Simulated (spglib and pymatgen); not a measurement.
## Tb₅Ge₃C: one structure

```cif
data_C2Ge6Tb10
_chemical_formula_sum 'Tb10 Ge6 C2'
_space_group_name_H-M_alt 'P63/mcm'
_space_group_IT_number 193
_space_group_name_Hall '-P 6c 2'
_cell_length_a 8.54582
_cell_length_b 8.54582
_cell_length_c 6.49645
_cell_angle_alpha 90.000
_cell_angle_beta 90.000
_cell_angle_gamma 120.000
loop_
_atom_site_label
_atom_site_type_symbol
_atom_site_symmetry_multiplicity
_atom_site_Wyckoff_symbol
_atom_site_fract_x
_atom_site_fract_y
_atom_site_fract_z
_atom_site_occupancy
Tb1 Tb 4 d 0.33333 0.66667 0.00000 1
Tb2 Tb 6 g 0.22246 0.22246 0.25000 1
Ge1 Ge 6 g 0.59173 0.59173 0.25000 1
C1 C 2 b 0.00000 0.00000 0.00000 1
```

Question: Compute the powder pattern for Cu Kα radiation (λ = 1.54184 Å).

Answer: Simulated powder pattern, Cu Kα, λ = 1.54184 Å (kinematic, ideal powder, no thermal factors, no anomalous dispersion; the 30 strongest lines at most, above 1 %, up to 2θ = 90°):

```json
[
 {"2θ (°)": "20.79", "d (Å)": "4.273", "I/Imax (%)": "8.5", "hkl": "(1 1 -2 0)"},
 {"2θ (°)": "24.05", "d (Å)": "3.700", "I/Imax (%)": "6.9", "hkl": "(2 0 -2 0)"},
 {"2θ (°)": "24.94", "d (Å)": "3.570", "I/Imax (%)": "6.5", "hkl": "(1 1 -2 1)"},
 {"2θ (°)": "27.46", "d (Å)": "3.248", "I/Imax (%)": "11", "hkl": "(0002)"},
 {"2θ (°)": "30.04", "d (Å)": "2.974", "I/Imax (%)": "35", "hkl": "(1 0 -1 2)"},
 {"2θ (°)": "32.00", "d (Å)": "2.797", "I/Imax (%)": "42", "hkl": "(2 1 -3 0)"},
 {"2θ (°)": "34.69", "d (Å)": "2.586", "I/Imax (%)": "68", "hkl": "(1 1 -2 2)"},
 {"2θ (°)": "34.92", "d (Å)": "2.569", "I/Imax (%)": "100", "hkl": "(2 1 -3 1)"},
 {"2θ (°)": "36.42", "d (Å)": "2.467", "I/Imax (%)": "20", "hkl": "(3 0 -3 0)"},
 {"2θ (°)": "36.82", "d (Å)": "2.441", "I/Imax (%)": "4.5", "hkl": "(2 0 -2 2)"},
 {"2θ (°)": "44.12", "d (Å)": "2.053", "I/Imax (%)": "4.2", "hkl": "(3 1 -4 0)"},
 {"2θ (°)": "44.65", "d (Å)": "2.030", "I/Imax (%)": "11", "hkl": "(2 2 -4 1)"},
 {"2θ (°)": "46.21", "d (Å)": "1.965", "I/Imax (%)": "5.8", "hkl": "(3 0 -3 2)"},
 {"2θ (°)": "51.18", "d (Å)": "1.785", "I/Imax (%)": "20", "hkl": "(2 2 -4 2)"},
 {"2θ (°)": "53.51", "d (Å)": "1.712", "I/Imax (%)": "30", "hkl": "(2 1 -3 3)"},
 {"2θ (°)": "56.68", "d (Å)": "1.624", "I/Imax (%)": "11", "hkl": "(0004)"},
 {"2θ (°)": "57.02", "d (Å)": "1.615", "I/Imax (%)": "19", "hkl": "(4 1 -5 0)"},
 {"2θ (°)": "57.31", "d (Å)": "1.608", "I/Imax (%)": "17", "hkl": "(4 0 -4 2)"},
 {"2θ (°)": "60.91", "d (Å)": "1.521", "I/Imax (%)": "4.1", "hkl": "(2 2 -4 3)"},
 {"2θ (°)": "62.78", "d (Å)": "1.480", "I/Imax (%)": "4.9", "hkl": "(5 0 -5 0)"},
 {"2θ (°)": "66.58", "d (Å)": "1.405", "I/Imax (%)": "10", "hkl": "(2 1 -3 4)"},
 {"2θ (°)": "66.90", "d (Å)": "1.399", "I/Imax (%)": "4.5", "hkl": "(4 2 -6 0)"},
 {"2θ (°)": "67.30", "d (Å)": "1.391", "I/Imax (%)": "10", "hkl": "(3 3 -6 1)"},
 {"2θ (°)": "69.26", "d (Å)": "1.357", "I/Imax (%)": "6.0", "hkl": "(3 0 -3 4)"},
 {"2θ (°)": "69.83", "d (Å)": "1.347", "I/Imax (%)": "19", "hkl": "(5 0 -5 2)"},
 {"2θ (°)": "72.46", "d (Å)": "1.304", "I/Imax (%)": "11", "hkl": "(3 3 -6 2)"},
 {"2θ (°)": "80.76", "d (Å)": "1.190", "I/Imax (%)": "6.3", "hkl": "(3 3 -6 3)"},
 {"2θ (°)": "81.72", "d (Å)": "1.178", "I/Imax (%)": "8.6", "hkl": "(2 1 -3 5)"},
 {"2θ (°)": "84.63", "d (Å)": "1.145", "I/Imax (%)": "12", "hkl": "(4 1 -5 4)"},
 {"2θ (°)": "87.65", "d (Å)": "1.113", "I/Imax (%)": "4.8", "hkl": "(5 2 -7 2)"}
]
```

Coordinates from mp-1105792 of the Materials Project (computed, not measured). By spglib and pymatgen, symprec 0.01 Å.
